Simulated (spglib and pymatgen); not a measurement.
NdMg₂: a form to analyse

```cif
data_Mg16Nd8
_chemical_formula_sum 'Nd8 Mg16'
_space_group_name_H-M_alt 'Fd-3m :1'
_space_group_IT_number 227
_space_group_name_Hall 'F 4d 2 3 -1d'
_cell_length_a 8.66516
_cell_length_b 8.66516
_cell_length_c 8.66516
_cell_angle_alpha 90.000
_cell_angle_beta 90.000
_cell_angle_gamma 90.000
loop_
_atom_site_label
_atom_site_type_symbol
_atom_site_symmetry_multiplicity
_atom_site_Wyckoff_symbol
_atom_site_fract_x
_atom_site_fract_y
_atom_site_fract_z
_atom_site_occupancy
Nd1 Nd 8 b 0.50000 0.50000 0.50000 1
Mg1 Mg 16 c 0.12500 0.12500 0.12500 1
```

**Question.** Which lines does a powder of this crystal give with neutron radiation (λ = 1.5401 Å)?

**Answer.** Simulated powder pattern, neutron, λ = 1.5401 Å (kinematic, ideal powder, no thermal factors, coherent scattering alone; the 30 strongest lines at most, above 1 %, up to 2θ = 90°):

| 2θ (°) | d (Å) | I/Imax (%) | hkl |
|---|---|---|---|
| 29.12 | 3.064 | 34 | (220) |
| 34.28 | 2.613 | 100 | (311) |
| 35.86 | 2.501 | 30 | (222) |
| 41.64 | 2.166 | 1.4 | (400) |
| 51.62 | 1.769 | 25 | (422) |
| 55.00 | 1.668 | 59 | (511)+(333) |
| 60.36 | 1.532 | 55 | (440) |
| 68.39 | 1.370 | 16 | (620) |
| 71.29 | 1.321 | 30 | (533) |
| 72.24 | 1.306 | 29 | (622) |
| 83.37 | 1.158 | 25 | (642) |
| 86.09 | 1.128 | 73 | (731)+(553) |

Structure: Materials Project mp-2389, relaxed with DFT. Worked out with spglib and pymatgen to 0.01 Å.
